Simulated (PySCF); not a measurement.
Gas-phase reaction: 3 (CH3)3SiH + Si2C = 5 vinylsilane

Computed with PySCF and rigid-rotor harmonic-oscillator thermochemistry at 1 bar. † marks an energy on the PBE0/def2-TZVP geometry and frequencies. All species are closed-shell singlets.

BLYP/def2-TZVP† gives ΔH°(298 K) = 277 kJ.

Question: What do HF/def2-TZVP†, r2SCAN/def2-TZVP†, ωB97M-V/def2-TZVP† give?

Answer: HF/def2-TZVP†: 204 kJ; r2SCAN/def2-TZVP†: 366 kJ; ωB97M-V/def2-TZVP†: 371 kJ. For scale, ΔH°(298 K) is 277 kJ at this level, 371 kJ at ωB97M-V/def2-TZVP†, and runs from -94 to 432 kJ over the 18 levels computed.
